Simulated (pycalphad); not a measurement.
Phase fractions of Al-3.211Fe-9.591Mn (wt.%)

Source of the numbers: pycalphad with the COST 507 light-alloy database (1999); pressure 1 atm. The database dates from 1999; later assessments differ in places, in temperatures and in the compounds included. Amounts are mole fractions of atoms. Kinetics are ignored, which matters at the lower temperatures.

```tsv
T (°C)	liquid	AL4MN	AL6MN	fcc
877	1.000	-	-	-
827	0.993	0.007	-	-
777	[?]	[?]	-	-
727	0.650	-	0.350	-
677	0.581	-	0.419	-
627	-	-	0.455	0.545
577	-	-	0.461	0.539
527	-	-	[?]	[?]
477	-	-	0.467	0.533
427	-	-	0.468	0.532
377	-	-	0.469	0.531
327	-	-	0.469	0.531
277	-	-	0.469	0.531
227	-	-	0.469	0.531
```

### Question
Some entries are withheld; supply them.

### Answer

- 777, liquid: 0.864
- 777, AL4MN: 0.136
- 527, AL6MN: 0.465
- 527, fcc: 0.535

Database names, with the compositions (at.%) that they take in these runs: AL4MN: Al 80 Mn 17 Fe 2; AL6MN: Al 86 Mn 11 Fe 4.
